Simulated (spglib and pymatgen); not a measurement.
LuCuPbSe₃: orthorhombic, a = 4.0346 Å, b = 13.5950 Å, c = 10.4557 Å, α = 90.00°, β = 90.00°, γ = 90.00°.

Question: Compute d for (302) and (2 3 -2) and their interplanar angle.

Answer: d(302) = 1.302 Å, d(2 3 -2) = 1.738 Å, angle between normals 41.3°; both lie in the zone [-6 10 9].

Question: Give the spacings of the planes (-1 2 3) and (0 1 -1) and the angle between them.

Answer: d(-1 2 3) = 2.459 Å, d(0 1 -1) = 8.288 Å, angle between normals 109.8°; both lie in the zone [-5 -1 -1].

Question: Compute d for (013) and (201) and their interplanar angle.

Answer: d(013) = 3.376 Å, d(201) = 1.981 Å, angle between normals 79.4°; both lie in the zone [1 6 -2].

Coordinates from mp-1205378 of the Materials Project (computed, not measured). Worked out with spglib and pymatgen to 0.01 Å.
